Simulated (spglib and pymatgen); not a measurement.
Simulated powder pattern, Co Kα, λ = 1.79026 Å (kinematic, ideal powder, no thermal factors, no anomalous dispersion; the 14 strongest lines at most, above 1 %, up to 2θ = 90°):

```csv
2θ (°),I/Imax (%)
21.66,24
29.44,12
32.13,25
42.65,45
44.14,100
44.16,39
51.46,41
52.21,53
52.26,89
62.68,22
64.58,22
70.72,19
76.36,25
87.65,25
```

Problem. Which structure gives this pattern?
A) Sc3NiC4, Immm (No. 71), a = 3.4569 Å, b = 4.3546 Å, c = 11.8689 Å, α = β = γ = 90.00°
B) ScNiC2, P4/nmm, origin choice 1 (No. 129), a = b = 3.3734 Å, c = 7.2526 Å, α = β = γ = 90.00°
C) ScNiGe, Pnma (No. 62), a = 6.4696 Å, b = 4.0686 Å, c = 7.0381 Å, α = β = γ = 90.00°
D) Sc6NiTe2, P-62m (No. 189), a = b = 7.7567 Å, c = 3.7603 Å, α = β = 90.00°, γ = 120.00°

Solution. C, ScNiGe, Pnma (No. 62), a = 6.4696 Å, b = 4.0686 Å, c = 7.0381 Å, α = β = γ = 90.00°

Other candidates: Sc3NiC4, DFT-relaxed, Materials Project mp-1025464; ScNiC2, DFT-relaxed, Materials Project mp-1086667; Sc6NiTe2, DFT-relaxed, Materials Project mp-10446.

Structure: Materials Project mp-7066, relaxed with DFT. By spglib and pymatgen, symprec 0.01 Å.
